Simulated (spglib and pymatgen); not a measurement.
**Mg₃MnNi₃O₈: a form to analyse**

```yaml
crystal:
  lattice:
    - [2.99733, 1.73051, 4.83769]
    - [-2.99733, 1.73051, 4.83769]
    - [0.00000, -3.46102, 4.83769]
  atoms:
    - { symbol: Mg, position: [0.50000, 0.50000, 0.00000] }
    - { symbol: Mg, position: [0.00000, 0.50000, 0.50000] }
    - { symbol: Mg, position: [0.50000, 0.00000, 0.50000] }
    - { symbol: Mn, position: [0.00000, 0.00000, 0.00000] }
    - { symbol: Ni, position: [0.00000, 0.00000, 0.50000] }
    - { symbol: Ni, position: [0.50000, 0.00000, 0.00000] }
    - { symbol: Ni, position: [0.00000, 0.50000, 0.00000] }
    - { symbol: O, position: [0.74889, 0.74889, 0.74889] }
    - { symbol: O, position: [0.25111, 0.25111, 0.25111] }
    - { symbol: O, position: [0.77050, 0.77050, 0.23032] }
    - { symbol: O, position: [0.22949, 0.22950, 0.76968] }
    - { symbol: O, position: [0.23032, 0.77050, 0.77050] }
    - { symbol: O, position: [0.76968, 0.22949, 0.22950] }
    - { symbol: O, position: [0.77050, 0.23032, 0.77050] }
    - { symbol: O, position: [0.22949, 0.76968, 0.22950] }
```

**Question.** Write the same structure as an XYZ file.

**Answer.** 
```xyz
15
Lattice="2.9973 1.7305 4.8377 -2.9973 1.7305 4.8377 0.0000 -3.4610 4.8377" Properties=species:S:1:pos:R:3 pbc="T T T"
Mg     0.0000     1.7305     4.8377
Mg     1.4987     0.8653     9.6754
Mg    -1.4987     0.8653     9.6754
Mn     2.9973     1.7305     4.8377
Ni     0.0000     1.7305    12.0942
Ni     1.4987     0.8653     2.4188
Ni    -1.4987     0.8653     2.4188
O      0.0000     0.0000    10.8687
O      0.0000     0.0000     3.6443
O      0.0000     1.8696     8.5691
O      0.0000    -1.8696     5.9439
O     -1.6191    -0.9348     8.5691
O      1.6191     0.9348     5.9439
O      1.6191    -0.9348     8.5691
O     -1.6191     0.9348     5.9439
```

The structure is the DFT-relaxed one (GGA, GGA+U or r2SCAN) of Materials Project entry mp-1222170. Analysis: spglib and pymatgen, 0.01 Å.
